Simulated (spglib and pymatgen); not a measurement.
A powder of K2NaCl3 is trigonal.

Simulated powder pattern, Cu Kα1, λ = 1.54056 Å (kinematic, ideal powder, no thermal factors, no anomalous dispersion; the 18 strongest lines at most, above 1 %, up to 2θ = 90°):

```json
[
 {"2θ (°)": "25.48", "I/Imax (%)": "3.4"},
 {"2θ (°)": "29.44", "I/Imax (%)": "100"},
 {"2θ (°)": "35.13", "I/Imax (%)": "5.9"},
 {"2θ (°)": "41.97", "I/Imax (%)": "30"},
 {"2θ (°)": "42.26", "I/Imax (%)": "34"},
 {"2θ (°)": "42.73", "I/Imax (%)": "2.0"},
 {"2θ (°)": "51.85", "I/Imax (%)": "4.0"},
 {"2θ (°)": "52.33", "I/Imax (%)": "16"},
 {"2θ (°)": "61.08", "I/Imax (%)": "8.5"},
 {"2θ (°)": "61.66", "I/Imax (%)": "3.4"},
 {"2θ (°)": "66.86", "I/Imax (%)": "2.3"},
 {"2θ (°)": "69.03", "I/Imax (%)": "9.2"},
 {"2θ (°)": "69.44", "I/Imax (%)": "13"},
 {"2θ (°)": "76.48", "I/Imax (%)": "2.5"},
 {"2θ (°)": "77.07", "I/Imax (%)": "8.2"},
 {"2θ (°)": "77.26", "I/Imax (%)": "4.7"},
 {"2θ (°)": "82.35", "I/Imax (%)": "1.3"},
 {"2θ (°)": "86.95", "I/Imax (%)": "2.0"}
]
```

Task: What lattice and cell parameters give these lines?

Result: Centring P, a = b = 4.274 Å, c = 10.571 Å, α = β = 90.00°, γ = 120.00°. Lines: 25.48° (0 1 -1 1)+(1 0 -1 1), 29.44° (0 1 -1 2)+(1 0 -1 2), 35.13° (1 0 -1 3)+(0 1 -1 3), 41.97° (1 0 -1 4)+(0 1 -1 4), 42.26° (1 1 -2 0), 42.73° (0005), 51.85° (0006), 52.33° (2 0 -2 2)+(0 2 -2 2), 61.08° (0 2 -2 4)+(2 0 -2 4), 61.66° (1 1 -2 5), 66.86° (0 1 -1 7)+(1 0 -1 7), 69.03° (1 1 -2 6), 69.44° (1 2 -3 2)+(2 1 -3 2), 76.48° (0 1 -1 8)+(1 0 -1 8), 77.07° (2 1 -3 4)+(1 2 -3 4), 77.26° (3 0 -3 0), 82.35° (2 0 -2 7)+(0 2 -2 7), 86.95° (1 0 -1 9)+(0 1 -1 9). The structure behind the pattern has space group P-3m1 (No. 164); the lines alone need not fix it.

Structure: Materials Project mp-1223818, relaxed with DFT. Analysis: spglib and pymatgen, 0.01 Å.
